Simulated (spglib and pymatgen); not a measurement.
Given:

```cif
data_Bi2Er6Mn
_chemical_formula_sum 'Er6 Mn1 Bi2'
_space_group_name_H-M_alt 'P 1'
_space_group_IT_number 1
_cell_length_a 8.14610
_cell_length_b 8.14610
_cell_length_c 4.36434
_cell_angle_alpha 90.000
_cell_angle_beta 90.000
_cell_angle_gamma 120.000
loop_
_space_group_symop_operation_xyz
  'x, y, z'
loop_
_atom_site_label
_atom_site_type_symbol
_atom_site_fract_x
_atom_site_fract_y
_atom_site_fract_z
_atom_site_occupancy
Er1 Er 0.23516 0.00000 0.00000 1
Er2 Er 0.76484 0.76484 0.00000 1
Er3 Er 0.00000 0.23516 0.00000 1
Er4 Er 0.00000 0.60421 0.50000 1
Er5 Er 0.60421 0.00000 0.50000 1
Er6 Er 0.39579 0.39579 0.50000 1
Mn1 Mn 0.00000 0.00000 0.50000 1
Bi1 Bi 0.33333 0.66667 0.00000 1
Bi2 Bi 0.66667 0.33333 0.00000 1
```

### Question
Determine the space group and list the independent atoms.

### Answer
Hexagonal, point group -6m2, Pearson symbol hP9; the primitive cell holds 9 atoms. Sites, in one of the equivalent choices of origin:

Space group P-62m (No. 189); a = 8.146 Å, b = 8.146 Å, c = 4.364 Å, α = 90.00°, β = 90.00°, γ = 120.00°

```json
[
 {"atom": "Er", "site": "3f", "symmetry": "m2m", "x": "0.0000", "y": "0.2352", "z": "0.0000"},
 {"atom": "Er", "site": "3g", "symmetry": "m2m", "x": "0.3958", "y": "0.3958", "z": "0.5000"},
 {"atom": "Mn", "site": "1b", "symmetry": "-62m", "x": "0.0000", "y": "0.0000", "z": "0.5000"},
 {"atom": "Bi", "site": "2c", "symmetry": "-6..", "x": "0.3333", "y": "0.6667", "z": "0.0000"}
]
```

Structure: Materials Project mp-23039, relaxed with DFT. Analysis: spglib and pymatgen, 0.01 Å.
